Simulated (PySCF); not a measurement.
Ge(Me)2, SMILES [CH3][Ge][CH3] (CAM-B3LYP/def2-SVP optimised geometry):

```
9

Ge    -0.602    -0.753     0.000
C      1.393    -0.753     0.000
H      1.710    -0.494     1.028
H      1.818     0.015    -0.666
H      1.824    -1.734    -0.246
C     -0.806     1.231     0.000
H     -0.586     1.572    -1.029
H     -0.082     1.734     0.662
H     -1.824     1.559     0.250
```

Calculation: CAM-B3LYP/def2-TZVP in PySCF.

Task: What are the frontier orbital energies and the dipole moment?

Result: HOMO-2 -12.27 eV, HOMO-1 -9.38 eV, HOMO -7.32 eV, LUMO -1.10 eV, LUMO+1 2.02 eV; dipole moment 0.74 D.

On the same geometry PBE/def2-TZVP (PySCF) gives HOMO-2 -9.32 eV, HOMO-1 -6.81 eV, HOMO -5.03 eV, LUMO -2.99 eV, LUMO+1 0.46 eV; dipole moment 0.81 D.

Meta-Löwdin charges at CAM-B3LYP/def2-TZVP: Ge1 0.42, C2 -0.56, H3 0.12, H4 0.11, H5 0.11, C6 -0.56, H7 0.12, H8 0.11, H9 0.11.
